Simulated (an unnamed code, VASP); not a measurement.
# GeICl (1T-GeClI bilayer, AA): VASP beside the unnamed code

Wanted: the spread between two codes on one cell, functional and k mesh. Of the first pair: The structure shown is the start of the unnamed-code relaxation below; VASP solves that cell, so the two are compared at the walk's first step.

Calculated with the unnamed code; plane waves, with VASP 6.6.1 beside it; PBE with D3(BJ).

### Step 1. The starting structure

The cell holds 6 atoms: 2 I, 2 Ge and 2 Cl. Its edges and angles: a = 3.684 Å, b = 3.684 Å, c = 46.602 Å, α = 90.0°, β = 90.0°, γ = 120.0°. Vacuum lies along c.

### Step 2. The unnamed code: relaxation, PBE with D3(BJ)

The unnamed code runs on its default PAW (the set named soft_2) files.

The two programs are compared at the cell with which this relaxation starts, whose forces are those of its first step.

input.yaml

```yaml
crystal:
  lattice:
    - [3.68427, 0.0, 0.0]
    - [-1.842135, 3.1906714144, 0.0]
    - [0.0, 0.0, 46.6016002685]
  atoms:
    - { symbol: I, position: [0.6666666667, 0.3333333333, 0.4162947171] }
    - { symbol: Ge, position: [0.0, 0.0, 0.4464733576] }
    - { symbol: Cl, position: [0.3333333333, 0.6666666667, 0.4656664151] }
    - { symbol: I, position: [0.6666666667, 0.3333333333, 0.5343335849] }
    - { symbol: Ge, position: [0.0, 0.0, 0.5645122255] }
    - { symbol: Cl, position: [0.3333333333, 0.6666666667, 0.5837052829] }
  periodic: [true, true, false]
kpoints:
  mp_grid: { grid: [12, 12, 1] }
hamiltonian:
  xc: pbe
  dispersion: d3bj
scf:
  occupations: { method: fermi_dirac, width: 0.05 }
  convergence: { dr2_threshold: 1.0e-09 }
relax:
  f_tol: 0.004
  max_steps: 90
  cell: {}
output:
  write_potential: true
  write_density: true
  volumetric_format: npy
```

On the command line:

```bash
$ dft run input.yaml --threads 4 --pin off --max-ram 6144MiB --backend cpu --events-out ev --progress --plain --runs-dir out
```

Numbers of over 12 decimals in the logs are rounded to 6 here.

Log:

```text
Warning: relax.cell: scf.convergence.dr2_threshold = 1e-9 eV is looser than the 1.89335983874e-10 eV advised for a relaxation that steers and ends on the stress (1e-10 eV for each atom of the cell: 6, times the square of relax.cell.stress_2d_tol = 0.05 N/m over 17.8 Å (the atoms' height at the walk's start and 5 Å past either face), 2.809e-2 GPa, over a crystal's default 0.05). What an SCF threshold leaves in a stress goes as its square root, and in the free energy as the threshold itself, and one threshold admits the most on a small cell: [figures from the program's tests cut] Set scf.convergence.dr2_threshold to 1.89335983874e-10 eV or tighter. [rest of the remark cut]
Engine: dft, x86_64-unknown-linux-gnu
Pseudopotentials: kind: paw
Pseudopotential: I, paw, valence charge 17, recommended cutoff 420 eV (normal), I.paw
Pseudopotential: Ge, paw, valence charge 14, recommended cutoff 420 eV (normal), Ge.paw
Pseudopotential: Cl, paw, valence charge 7, recommended cutoff 420 eV (normal), Cl.paw
Functional definition: PBE
  parameter kappa = 0.804
  parameter beta = 0.066725
  exchange = pbe_x(kappa = kappa, mu = beta*pi^2/3)
  correlation = pbe_c(beta = beta)
Crystal: 6 atoms, lattice volume = 547.816 Å³
Basis set: ecut = 420 eV, 10715 PW (Γ), exchange–correlation on 50×50×640 points (8 copies of the dense FFT grid, shifted against one another)
Bands: 46, of which v1, the nominal top of the filled ones, is band 38 counted from 1 (37 counted from 0)
Symmetry: 6 space group operations
Space group: P3m1 (ITA 156), of the structure as read, at distance tolerance 8.2e-5 Å
k-points: 19 of 144 (time reversal used)
Non-local potential: I, projectors of the file, l = 0: 2, l = 1: 2, l = 2: 2, l = 3: 2
Non-local potential: Ge, projectors of the file, l = 0: 2, l = 1: 2, l = 2: 3, l = 3: 1
Non-local potential: Cl, projectors of the file, l = 0: 2, l = 1: 2, l = 2: 2
PAW form: soft (Blöchl's): semilocal exchange-correlation on the pseudo side does not see the compensation charge
PAW one-centre angular grid: I, 590 points (default); XC on 64 Gauss nodes
PAW one-centre angular grid: Ge, 590 points (default); XC on 64 Gauss nodes
PAW one-centre angular grid: Cl, 110 points (default); XC on 64 Gauss nodes
Initial density: superposition of atomic densities (neutral atoms: chi_scale 0, normalization atom), corrected by the library's trained network
Initial wavefunctions: pseudopotential atomic-orbital guess
Functional: x = pbe(κ = 0.804, μ = 0.219515), c = pbe(β = 0.066725)
SCF iter   1: F=—  HF=-25772.946609 eV  |F-HF|=—  |Δ(HF+E_count)|=         —  Δρ=3.63e-3  dr2=8.66e-1  ethr=1.77e-3  ⟨swp⟩=18.0  Hψ=6440  notcnv=0  defer=10
preconditioner: auto → LDOS  [insulator: Δε(μ)=0.298 eV  Ē_g=10.647 eV  σ=0.050 eV  W_gap=0.61  n_scr=28 (ndim 8)  ℏωp=9.2 eV  f_vac=0.753  D(μ)=0.21/eV (n_scr^D=2)  ε∞_Penn≈1.7  β→1.0]
SCF iter   2: F=—  HF=-25773.488771 eV  |F-HF|=—  |Δ(HF+E_count)|=   5.42e-1  Δρ=1.02e-2  dr2=4.93e0  ethr=1.14e-3  ⟨swp⟩=7.5  Hψ=2526  notcnv=0  defer=38  recentre
preconditioner: auto → Resta (q_TF=auto, 1.963 Å⁻¹)  ε∞=1.7  [insulator: Δε(μ)=0.416 eV  Ē_g=11.413 eV  σ=0.050 eV  W_gap=0.97  n_scr=28 (ndim 8)  ℏωp=9.5 eV  f_vac=0.754  D(μ)=0.01/eV (n_scr^D=0)  ε∞_Penn≈1.7  vacuum switching on, ρ_ref=9.4e-3 e/Å³  β→0.5]
SCF iter   3: F=—  HF=-25772.853007 eV  |F-HF|=—  |Δ(HF+E_count)|=   6.36e-1  Δρ=1.22e-3  dr2=1.86e-2  ethr=1.14e-3  ⟨swp⟩=5.7  Hψ=2029  notcnv=0  defer=41
SCF iter   4: F=—  HF=-25772.859288 eV  |F-HF|=—  |Δ(HF+E_count)|=   6.28e-3  Δρ=8.17e-4  dr2=1.18e-2  ethr=2.44e-5  ⟨swp⟩=3.6  Hψ=1933  notcnv=0  defer=42
SCF iter   5: F=—  HF=-25772.858920 eV  |F-HF|=—  |Δ(HF+E_count)|=   3.68e-4  Δρ=4.83e-4  dr2=2.07e-3  ethr=1.55e-5  ⟨swp⟩=3.1  Hψ=1342  notcnv=0  defer=42
SCF iter   6: F=—  HF=-25772.859286 eV  |F-HF|=—  |Δ(HF+E_count)|=   3.66e-4  Δρ=1.51e-4  dr2=5.24e-4  ethr=2.73e-6  ⟨swp⟩=3.7  Hψ=1772  notcnv=0  defer=43
SCF iter   7: F=—  HF=-25772.859273 eV  |F-HF|=—  |Δ(HF+E_count)|=   1.33e-5  Δρ=5.65e-5  dr2=3.92e-5  ethr=6.89e-7  ⟨swp⟩=2.6  Hψ=1246  notcnv=0  defer=43
SCF iter   8: F=—  HF=-25772.859223 eV  |F-HF|=—  |Δ(HF+E_count)|=   5.00e-5  Δρ=1.79e-5  dr2=2.12e-6  ethr=5.16e-8  ⟨swp⟩=3.2  Hψ=1548  notcnv=0  defer=43
SCF iter   9: F=—  HF=-25772.859297 eV  |F-HF|=—  |Δ(HF+E_count)|=   7.40e-5  Δρ=4.58e-6  dr2=1.19e-7  ethr=2.79e-9  ⟨swp⟩=3.8  Hψ=2080  notcnv=0  defer=43
[...]
SCF iter   3: F=—  HF=-25779.311264 eV  |F-HF|=—  |Δ(HF+E_count)|=   4.43e-3  Δρ=3.03e-5  dr2=2.93e-6  ethr=2.39e-9  ⟨swp⟩=3.1  Hψ=1492  notcnv=0
SCF iter   4: F=—  HF=-25779.312236 eV  |F-HF|=—  |Δ(HF+E_count)|=   9.72e-4  Δρ=5.82e-6  dr2=1.35e-7  ethr=2.39e-9  ⟨swp⟩=2.2  Hψ=1214  notcnv=0  defer=1
SCF iter   5: F=—  HF=-25779.312324 eV  |F-HF|=—  |Δ(HF+E_count)|=   8.78e-5  Δρ=1.16e-6  dr2=4.83e-9  ethr=1.78e-10  ⟨swp⟩=3.3  Hψ=1418  notcnv=0  defer=1
SCF iter   6: F=—  HF=-25779.312332 eV  |F-HF|=—  |Δ(HF+E_count)|=   8.52e-6  Δρ=3.52e-7  dr2=3.85e-9  ethr=1.32e-12  ⟨swp⟩=20.1  Hψ=6940  notcnv=0
SCF iter   7: F=—  HF=-25779.312333 eV  |F-HF|=—  |Δ(HF+E_count)|=   5.26e-7  Δρ=2.00e-7  dr2=1.21e-9  ethr=5.07e-12  ⟨swp⟩=2.0  Hψ=1015  notcnv=0
iter 8 met the thresholds in force, and the SCF goes on: an eigenvalue changes by 6.47 meV, over its tolerance of 1.08 meV (output.eigenvalues, Limitations)
SCF iter   8: F=-25779.312333 eV  HF=-25779.312333 eV  |F-HF|=6.63e-8  |Δ(HF+E_count)|=   1.06e-7  Δρ=9.32e-8  dr2=1.92e-10  ethr=1.32e-12  ⟨swp⟩=11.5  Hψ=4630  notcnv=0
SCF iter   9: F=-25779.312333 eV  HF=-25779.312333 eV  |F-HF|=9.29e-9  |Δ(HF+E_count)|=   5.71e-8  Δρ=3.28e-8  dr2=2.10e-11  ethr=1.00e-12  ⟨swp⟩=8.2  Hψ=4601  notcnv=0
SCF 12 converged in 9 iterations: F = -25779.312333 eV  dr2 = 2.10e-11
relax step  12: F+E_penalty+E_count = -25779.31233289 eV  Δ(F+E_penalty+E_count) = -1.135e-4 eV  max|allowed force component| = 1.023e-3 eV/Å  Δτ_max = 0.0000 Å  P = -0.002 N/m  Ω = 668.138 Å³  fix = [c, alpha, beta]  reactions: c -0.000 N/m  stress off target by 1.66e-3 N/m on what of the cell is left free  SCF on the basis re-selected at this cell (its energy is not comparable with the rows above)  (9 SCF iters)
basis re-selected at this cell: Δ(F+E_penalty+E_count) = -1.135e-4 eV, ΔP = -0.002 N/m vs the last step (what re-selecting the basis moved, of the pressure what is left beyond the Pulay correction that the steps carried, after the strain that the cell walked since its last selection, with what the two solves' SCF thresholds leave and, on support functions, any second-order correction that the steps lacked; it is no m [...]
WARN: The output density's exchange-correlation potential varies sharply where the density is thin. Do not read a vacuum level from v_tot or v_xc, or from such a field of the output density. On a cell that repeats whose density bears no net charge and no dipole along the vacuum's axis use v_es (v_loc + v_h of the components); under efield.dipole_correction with no amplitude use v_es + v_field, which holds any externa [...]
SCF converged after 9 iterations
an eigenvalue changed by more than its tolerance at an iteration that met the thresholds in force, so the SCF went on 1 time: the last check found none over its tolerance
Free energy (F): -25779.312333 eV
Harris-Foulkes:  -25779.312333 eV  (|F-HF|=9.29e-9)
Internal energy: -25779.312333 eV  (E = F + TS)
E sigma→0 (E₀):  -25779.312333 eV
Fermi energy:    -5.074528 eV
--- Per-component energies (eV) ---
  E_band       = -2022.741811
  E_kinetic    = 914.293057
  E_local      = -289853.325301  (includes V_loc(G=0)·N_el)
  E_nonlocal   = 698.443732
  E_hartree    = 144133.601180
  E_xc         = -619.341172
  E_vxc        = -626.691713  (∫ρ·V_xc dr)
  E_paw        = -14974.391594  (= ΣΔE_a)
  E_vpaw       = -1422.663934  (= ΣTr[D̂ρ^β])
  E_aug_tail   = 0.000730  (compensation charges beyond the density's cutoff)
  E_ewald      = 133922.709746
  E_disp       = -1.302711  (pairwise vdW)
  E_smearing   = -0.000000  (= −TS)
  E_closure    = 0.000000  (closes the sum)
  Σ components = -25779.312333   (vs F -25779.312333, Δ=0.00e0)
--- Forces (eV/Å), atoms counted from 1 ---
  atom   1  I      0.00000000    -0.00000000     0.00011824
  atom   2  Ge     0.00000000    -0.00000000     0.00030663
  atom   3  Cl     0.00000000     0.00000000     0.00023622
  atom   4  I      0.00000000    -0.00000000     0.00024724
  atom   5  Ge    -0.00000000    -0.00000000    -0.00102307
  atom   6  Cl     0.00000000     0.00000000     0.00011501
  max |Σ_I F_I| component: 2.79e-7 eV/Å
--- 2D stress c σ (N/m, compression-positive) ---
       -0.001659       0.000000       0.000000
       -0.000000      -0.001659       0.000000
        0.000000       0.000000      -0.000000
  P = ½ c Tr σ = -0.0017 N/m
--- Band table (eV; the first three rows and the last of 19) ---
  k-point 0: bands = [... 34 lower, -7.1222, -6.5142, -6.4635, -6.4635, -4.1809, -3.4712, -3.3292, -3.3292, ... 4 higher]
  k-point 1: bands = [... 34 lower, -7.1145, -6.7976, -6.5134, -6.3000, -3.9572, -3.3485, -3.2442, -3.2429, ... 4 higher]
  k-point 2: bands = [... 34 lower, -7.3024, -6.8432, -6.6401, -6.1708, -3.8429, -3.1531, -3.0312, -2.9470, ... 4 higher]
  k-point 18: bands = [... 34 lower, -7.6820, -7.3821, -6.9449, -6.2316, -3.0015, -2.3187, -2.2609, -2.2014, ... 4 higher]
  ° read free of the cell's end (the report's vacuum.weakly_bound_levels)
--- Relaxed structure (10 steps of the walk, 10 accepted, 2 SCFs on fresh bases) ---
  F+E_penalty+E_count = -25779.31233289 eV   max|allowed force component| = 1.023e-3 eV/Å   (the final SCF, on the basis selected at the relaxed cell)
  cell:  # Å, volume = 668.1377 Å³
    - [4.068809, 0, 0]
    - [-2.034404, 3.523692, 0]
    - [0, 0, 46.6016002685]
  atoms:
    - { symbol: I, position: [0.666667, 0.333333, 0.397402] }
    - { symbol: Ge, position: [0, 0, 0.436978] }
    - { symbol: Cl, position: [0.333333, 0.666667, 0.465913] }
    - { symbol: I, position: [0.666667, 0.333333, 0.534147] }
    - { symbol: Ge, position: [0, 0, 0.573719] }
    - { symbol: Cl, position: [0.333333, 0.666667, 0.602827] }
```

Wall time 1.7 min (4 threads of Intel Xeon Platinum 8559C (Emerald Rapids), shared host); peak memory 1.4 GiB.

### Step 3. VASP: single point, PBE with D3(BJ), start cell, pair 1

The same cell, functional, mesh and smearing now go to VASP, with its own data sets.

Lines of VASP's logs that name or quote its potential files are left out.

INCAR

```
SYSTEM = GeICl
PREC = Accurate
ENCUT = 410
EDIFF = 1E-06
NELM = 120
ISMEAR = -1
SIGMA = 0.05
LREAL = .FALSE.
ALGO = Normal
GGA = PE
IVDW = 12
NBANDS = 34
LORBIT = 11
LWAVE = .FALSE.
LCHARG = .FALSE.
ISIF = 2
LDIPOL = .TRUE.
IDIPOL = 3
DIPOL = 0.5 0.5 0.502
LVHAR = .TRUE.
LASPH = .TRUE.
GGA_COMPAT = .FALSE.
EFERMI = MIDGAP
NELMDL = -8
KPAR = 2
```

POSCAR

```
GeICl
1.0
    3.6842700000      0.0000000000      0.0000000000
   -1.8421350000      3.1906710000      0.0000000000
    0.0000000000      0.0000000000     46.6016000000
I Ge Cl
2 2 2
Direct
    0.6666666667      0.3333333333      0.4162947195
    0.6666666667      0.3333333333      0.5343335851
    0.0000000000      0.0000000000      0.4464733614
    0.0000000000      0.0000000000      0.5645122270
    0.3333333333      0.6666666667      0.4656664149
    0.3333333333      0.6666666667      0.5837052805
```

KPOINTS

```
Automatic mesh
0
Gamma
12 12 1
0 0 0
```

The projector-augmented-wave data sets are I, Ge_d and Cl (PBE family, release 64).

On the command line:

```bash
$ mpirun -np 2 vasp_std
```

Log:

```text
[banner, memory and clock lines left out]
running    2 mpi-ranks, on    1 nodes
 distrk:  each k-point on    1 cores,    2 groups
 distr:  one band on    1 cores,    1 groups

 POSCAR found type information on POSCAR I GeCl
 POSCAR found :  3 types and       6 ions
 LDA part: xc-table for (Slater+PW92), standard interpolation
 POSCAR, INCAR and KPOINTS ok, starting setup
 FFT: planning ... GRIDC
 FFT: planning ... GRID_SOFT
 FFT: planning ... GRID
 WAVECAR not read
 entering main loop
       N       E                     dE             d eps       ncg     rms          rms(c)
DAV:   1     0.507836287227E+03    0.50784E+03   -0.21801E+04  1468   0.142E+03
DAV:   2     0.739325251635E+02   -0.43390E+03   -0.42572E+03  1872   0.302E+02
DAV:   3    -0.801905794021E+01   -0.81952E+02   -0.81276E+02  1816   0.150E+02
DAV:   4    -0.121036772899E+02   -0.40846E+01   -0.40637E+01  1608   0.422E+01
DAV:   5    -0.122507407333E+02   -0.14706E+00   -0.14672E+00  1998   0.761E+00
DAV:   6    -0.122540954742E+02   -0.33547E-02   -0.33525E-02  1946   0.103E+00
DAV:   7    -0.122542249291E+02   -0.12945E-03   -0.12944E-03  2062   0.177E-01
DAV:   8    -0.122542299576E+02   -0.50285E-05   -0.50286E-05  1956   0.334E-02    0.209E+01
DAV:   9    -0.119906526421E+02    0.26358E+00   -0.87073E-01  1652   0.553E+00    0.117E+01
DAV:  10    -0.119836927035E+02    0.69599E-02   -0.72394E-01  1532   0.389E+00    0.224E+00
DAV:  11    -0.119770942765E+02    0.65984E-02   -0.64784E-02  1522   0.144E+00    0.960E-01
DAV:  12    -0.119722565807E+02    0.48377E-02   -0.33010E-02  1568   0.905E-01    0.267E-01
DAV:  13    -0.119724947679E+02   -0.23819E-03   -0.66885E-03  1518   0.523E-01    0.211E-01
DAV:  14    -0.119724680058E+02    0.26762E-04   -0.58043E-04  1764   0.139E-01    0.111E-01
[...]
DAV:  21    -0.119727040110E+02   -0.46522E-04   -0.33532E-06  1170   0.527E-03    0.477E-03
DAV:  22    -0.119727194642E+02   -0.15453E-04   -0.54176E-07  1162   0.313E-03    0.285E-03
DAV:  23    -0.119727264833E+02   -0.70192E-05   -0.12210E-07  1074   0.180E-03    0.101E-03
DAV:  24    -0.119727357041E+02   -0.92208E-05   -0.23870E-07  1034   0.196E-03    0.129E-03
DAV:  25    -0.119727376164E+02   -0.19124E-05   -0.41516E-08   984   0.146E-03    0.125E-03
DAV:  26    -0.119727407991E+02   -0.31827E-05   -0.38823E-08   998   0.825E-04    0.479E-04
DAV:  27    -0.119727435295E+02   -0.27303E-05   -0.52888E-08  1000   0.962E-04    0.732E-04
DAV:  28    -0.119727435577E+02   -0.28200E-07   -0.80819E-09   826   0.790E-04
   1 F= -.13780962E+02 E0= -.13780958E+02  d E =-.659458E-05
```

(Part 1 of 2 ends here.)

[Lines on the potential files, build, host, timing and source positions are cut from VASP's logs without a mark.]

[Logs are printed without paths, hosts, clocks, repeated set-up lines and the standing remarks that a program may print on its own settings, such as how far it seeks lower states.]

[Hosts, paths, dates, database ids (printed as entryN), source tags and the programs' standing remarks are cut or masked in the printed files.]

[VASP runs that did not converge can be left out without a line of their own.]
